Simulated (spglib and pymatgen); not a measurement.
# TiCdO3 structure problem

```
CELL_PARAMETERS angstrom
      7.69216     0.00000     0.00000
      0.00000     5.40075     0.00000
      0.00000     0.00000     5.52301
ATOMIC_POSITIONS crystal
  Ti 0.25075 0.75657 0.66841
  Ti 0.74925 0.24343 0.16841
  Ti 0.74925 0.75657 0.66841
  Ti 0.25075 0.24343 0.16841
  Cd 0.50000 0.26100 0.69460
  Cd 0.50000 0.73900 0.19460
  Cd 0.00000 0.75026 0.11670
  Cd 0.00000 0.24974 0.61670
  O  0.79524 0.04985 0.84138
  O  0.20476 0.95015 0.34138
  O  0.20476 0.04985 0.84138
  O  0.79524 0.95015 0.34138
  O  0.70249 0.44458 0.43941
  O  0.29751 0.55542 0.93941
  O  0.29751 0.44458 0.43941
  O  0.70249 0.55542 0.93941
  O  0.50000 0.16199 0.11098
  O  0.50000 0.83801 0.61098
  O  0.00000 0.33674 0.16941
  O  0.00000 0.66326 0.66941
```

### Question
Give the reciprocal lattice vectors (with 2π) and the volume of the Brillouin zone.

### Answer
rows in 1/Å:
```
0.8168  0.0000  0.0000
0.0000  1.1634  0.0000
0.0000  0.0000  1.1376
```

Zone volume 1.081 Å⁻³.

### Question
How many irreducible k-points remain of a Γ-centred 6×8×8 mesh, with time reversal?

### Answer
100 of 384.

Coordinates from mp-20940 of the Materials Project (computed, not measured). Worked out with spglib and pymatgen to 0.01 Å.
